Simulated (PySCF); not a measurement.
dichlorodifluoromethane cation (CCl₂F₂), SMILES FC(F)(Cl)Cl (connectivity only; charge and spin as stated), charge +1, multiplicity 2. Geometry: B3LYP-D3(BJ)/def2-SVP. The multiplicity is an assumed one; other spin states were not compared.

All values below come from B3LYP-D3(BJ)/def2-SVP (PySCF).

Harmonic wavenumbers (cm⁻¹): 249, 275, 345, 408, 439, 637, 681, 1213, 1404. Rotational constants (GHz): 3.506, 3.034, 2.264; symmetry number 2.

Task: Work out the zero-point energy and the ideal-gas rigid-rotor harmonic-oscillator thermochemistry at 298.15 K and 1 atm.

Result: ZPE = ½ Σ hcν = ½ × 5650 cm⁻¹ = 33.80 kJ/mol. H − E(el) = 49.40 kJ/mol. Entropy in J/(mol K): translation 168.55, rotation 107.17, vibration 29.43, spin 5.76, total 310.92. G − E(el) = -43.30 kJ/mol. Cp = 75.23 J/(mol K).
